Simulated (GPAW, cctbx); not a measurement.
## Reading charge transfer from structure factors

ScCo3C, Pm-3m (no. 221), a = 3.8155 Å, b = 3.8155 Å, c = 3.8155 Å, α = 90.00°, β = 90.00°, γ = 90.00°.

```csv
atom,mult.,x,y,z
Co1,3,0,1/2,1/2
Sc1,1,0,0,0
C1,1,1/2,1/2,1/2
```

The structure was built from the perovskite structure type, with a starting volume within about 10 % of a database entry's, and then relaxed; it need not be the stable form.

Absolute values of the static structure factors of the conventional cell from DFT (PBE, GPAW) against free spherical atoms, in electrons:

| hkl | d (Å) | free atoms | crystal |
| --- | --- | --- | --- |
| 010 | 3.816 | 10.94 | 11.22 |
| 011 | 2.698 | 2.25 | 2.30 |
| 111 | 2.203 | 71.28 | 71.16 |
| 020 | 1.908 | 72.77 | 72.83 |
| 021 | 1.706 | 7.80 | 7.87 |
| 121 | 1.558 | 2.68 | 2.55 |
| 022 | 1.349 | 59.32 | 59.28 |
| 122 | 1.272 | 6.45 | 6.45 |
| 030 | 1.272 | 6.45 | 6.13 |
| 031 | 1.207 | 2.38 | 2.50 |

**Question.** Which way does charge move, and which reflections show it best?

Project each element's phase sum on the total phase. |F| rises if density moves to atoms that scatter in phase and falls if it moves to atoms that scatter against it; the rule is for low angles, since changes of shape take over beyond. Where all elements are in phase the terms compete, and the compactness of the donor's and the acceptor's density matters too.

| hkl | Co in phase | Sc in phase | C in phase | change (e) | (%) |
| --- | --- | --- | --- | --- | --- |
| 010 | +1.0 | -1.0 | +1.0 | +0.29 | +2.6 |
| 011 | +1.0 | -1.0 | -1.0 | +0.05 | +2.3 |
| 111 | +3.0 | +1.0 | -1.0 | -0.12 | -0.2 |
| 020 | +3.0 | +1.0 | +1.0 | +0.06 | +0.1 |
| 021 | +1.0 | -1.0 | +1.0 | +0.08 | +1.0 |
| 121 | +1.0 | -1.0 | -1.0 | -0.13 | -4.9 |
| 022 | +3.0 | +1.0 | +1.0 | -0.04 | -0.1 |
| 122 | +1.0 | -1.0 | +1.0 | 0.00 | 0.0 |

Low-angle reflections that set elements apart and change by more than 0.05 e: 010, 011, 111 and 021. The signs fit a gain of density on Co and C and a loss on Sc. The best witness is 010, +2.6 %, where C enters with +1.0. The real-space density agrees: Voronoi charges Co -0.02, Sc +0.29, C -0.23 e. The shortest bond, Co–C, has Δρ = +0.05 e/Å³ at its midpoint.

Run times and hardware (ScCo3C), on shared hosts:

| program | run | level | atoms | k-mesh | cutoff | hardware | wall time |
| --- | --- | --- | --- | --- | --- | --- | --- |
| GPAW | relaxation | PBE, spin-polarised | 5 | 5×5×5 | 670 eV | 4 MPI ranks of Arm Neoverse V2 | 42 s |
| GPAW | SCF and density | PBE, spin-polarised | 5 | 6×6×6 | 550 eV | 4 MPI ranks of Arm Neoverse V2 | 23 s |
| cctbx | structure factors | – | – | – | – | 1 thread of Arm Neoverse V2 | 0.23 s |

Each time is that of one step. Some steps read the files of earlier runs, which need not all be listed here.

[Outputs are excerpts: Python notices, other lines and further rows are left out; steps that failed or that the build refused (PBEsol, TPSS) are not shown.]

[Logs are printed without paths, hosts, clocks, repeated set-up lines and the standing remarks that a program may print on its own settings, such as how far it seeks lower states.]
